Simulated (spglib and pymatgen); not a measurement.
Space group C2 (No. 5); a = 12.109 Å, b = 8.572 Å, c = 8.562 Å, α = γ = 90.00°, β = 134.77°

```tsv
atom	site	symmetry	x	y	z
Sm	4c	1	0.3759	0.2510	0.1244
Sm	2a	2	0.0000	0.3723	0.0000
Eu	2b	2	0.5000	0.6275	0.5000
Eu	4c	1	0.2507	0.4990	0.6240
S	4c	1	0.1719	0.6758	0.2422
S	4c	1	0.0755	0.0740	0.8976
S	4c	1	0.3215	0.3201	0.3891
S	4c	1	0.0747	0.4303	0.7588
```

### Question
List all atoms of the conventional cell.

### Answer
28 atoms, in fractional coordinates:

| atom | x | y | z |
|---|---|---|---|
| Sm | 0.1241 | 0.7510 | 0.8756 |
| Sm | 0.3759 | 0.2510 | 0.1244 |
| Sm | 0.6241 | 0.2510 | 0.8756 |
| Sm | 0.8759 | 0.7510 | 0.1244 |
| Sm | 0.0000 | 0.3723 | 0.0000 |
| Sm | 0.5000 | 0.8723 | 0.0000 |
| Eu | 0.0000 | 0.1275 | 0.5000 |
| Eu | 0.5000 | 0.6275 | 0.5000 |
| Eu | 0.2493 | 0.9990 | 0.3760 |
| Eu | 0.2507 | 0.4990 | 0.6240 |
| Eu | 0.7493 | 0.4990 | 0.3760 |
| Eu | 0.7507 | 0.9990 | 0.6240 |
| S | 0.1719 | 0.6758 | 0.2422 |
| S | 0.3281 | 0.1758 | 0.7578 |
| S | 0.6719 | 0.1758 | 0.2422 |
| S | 0.8281 | 0.6758 | 0.7578 |
| S | 0.0755 | 0.0740 | 0.8976 |
| S | 0.4245 | 0.5740 | 0.1024 |
| S | 0.5755 | 0.5740 | 0.8976 |
| S | 0.9245 | 0.0740 | 0.1024 |
| S | 0.1785 | 0.8201 | 0.6109 |
| S | 0.3215 | 0.3201 | 0.3891 |
| S | 0.6785 | 0.3201 | 0.6109 |
| S | 0.8215 | 0.8201 | 0.3891 |
| S | 0.0747 | 0.4303 | 0.7588 |
| S | 0.4253 | 0.9303 | 0.2412 |
| S | 0.5747 | 0.9303 | 0.7588 |
| S | 0.9253 | 0.4303 | 0.2412 |

The structure is the DFT-relaxed one (GGA, GGA+U or r2SCAN) of Materials Project entry mp-675396. Analysis: spglib and pymatgen, 0.01 Å.
